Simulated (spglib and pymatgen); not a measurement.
Simulated powder pattern, Fe Kα, λ = 1.93735 Å (kinematic, ideal powder, no thermal factors, no anomalous dispersion; the 14 strongest lines at most, above 1 %, up to 2θ = 90°):

| 2θ (°) | I/Imax (%) |
|---|---|
| 26.84 | 2.6 |
| 38.33 | 4.8 |
| 47.41 | 100 |
| 55.32 | 51 |
| 62.54 | 1.6 |
| 69.31 | 2.0 |
| 82.08 | 34 |

Q: To which candidate does the pattern belong?
(A) DySnRh, P-62m (No. 189), a = b = 7.5687 Å, c = 3.7765 Å, α = β = 90.00°, γ = 120.00°
(B) DyBRh3, Pm-3m (No. 221), a = b = c = 4.1730 Å, α = β = γ = 90.00°
(C) DyRh3C, Pm-3m (No. 221), a = b = c = 4.1478 Å, α = β = γ = 90.00°
(D) Dy(SiRh)2, I4/mmm (No. 139), a = b = 4.0366 Å, c = 9.9395 Å, α = β = γ = 90.00°

A: B, DyBRh3, Pm-3m (No. 221), a = b = c = 4.1730 Å, α = β = γ = 90.00°

Other candidates: Dy(SiRh)2, DFT-relaxed, Materials Project mp-2893; DySnRh, DFT-relaxed, Materials Project mp-1079974; DyRh3C, DFT-relaxed, Materials Project mp-15856.

Coordinates from mp-3183 of the Materials Project (computed, not measured). (spglib and pymatgen; tolerance 0.01 Å.)
